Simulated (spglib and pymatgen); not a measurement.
```cif
data_Al4Zr8
_chemical_formula_sum 'Zr8 Al4'
_space_group_name_H-M_alt 'I4/mcm'
_space_group_IT_number 140
_space_group_name_Hall '-I 4 2c'
_cell_length_a 6.84689
_cell_length_b 6.84689
_cell_length_c 5.37703
_cell_angle_alpha 90.000
_cell_angle_beta 90.000
_cell_angle_gamma 90.000
loop_
_atom_site_label
_atom_site_type_symbol
_atom_site_symmetry_multiplicity
_atom_site_Wyckoff_symbol
_atom_site_fract_x
_atom_site_fract_y
_atom_site_fract_z
_atom_site_occupancy
Zr1 Zr 8 h 0.15140 0.34860 0.00000 1
Al1 Al 4 a 0.00000 0.00000 0.25000 1
```

### Question
Do the factor-group analysis of the Γ-point phonons.

### Answer
Point group 4/mmm, 6 atoms in the primitive cell, 18 modes. Γ = A1g + 2A2g + B1g + B2g + 2Eg + 2A2u + B1u + 3Eu. Acoustic: A2u + Eu. IR active: A2u + 2Eu. Raman active: A1g + B1g + B2g + 2Eg. Silent: 2A2g + B1u. (Labels as in phonopy's character tables, standard setting.)

The structure is the DFT-relaxed one (GGA, GGA+U or r2SCAN) of Materials Project entry mp-12773. Analysis: spglib and pymatgen, 0.01 Å.
